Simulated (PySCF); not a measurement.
Gas-phase reaction: 2 borazine + 3 H₂ → 3 B₂H₆ + 6 N

Computed with PySCF and rigid-rotor harmonic-oscillator thermochemistry at 1 bar. † marks an energy on the PBE0/def2-TZVP geometry and frequencies; other levels use their own. 6-31G* has spherical d functions here. Open shells (unrestricted): N (multiplicity 4); the rest are closed-shell singlets. B3LYP is the form with VWN-RPA correlation. The harmonic model lacks anharmonicity and excited electronic states, which grow with temperature; levels with a mode under 35 cm⁻¹ are left out.

ΔH° and ΔS° at 298 K: B3LYP/6-31G* 3882 kJ, 650 J/K; B3LYP/def2-TZVP† 3956 kJ, 651 J/K; HF/def2-TZVP† 2491 kJ, 651 J/K; PBE0/def2-TZVP 3936 kJ, 651 J/K.

### Question
With the heat capacities included, give log10 K (1 bar) at 500, 1200, 1400, 1800, 2500 K from B3LYP/6-31G*, B3LYP/def2-TZVP†, HF/def2-TZVP†, PBE0/def2-TZVP.

### Answer
```tsv
T (K)	B3LYP/6-31G*	B3LYP/def2-TZVP†	HF/def2-TZVP†	PBE0/def2-TZVP
500	-371.5	-379.2	-226.2	-377.1
1200	-135.0	-138.0	-74.3	-137.2
1400	-110.8	-113.4	-58.8	-112.7
1800	-78.6	-80.6	-38.0	-80.0
2500	-47.0	-48.3	-17.7	-47.9
```
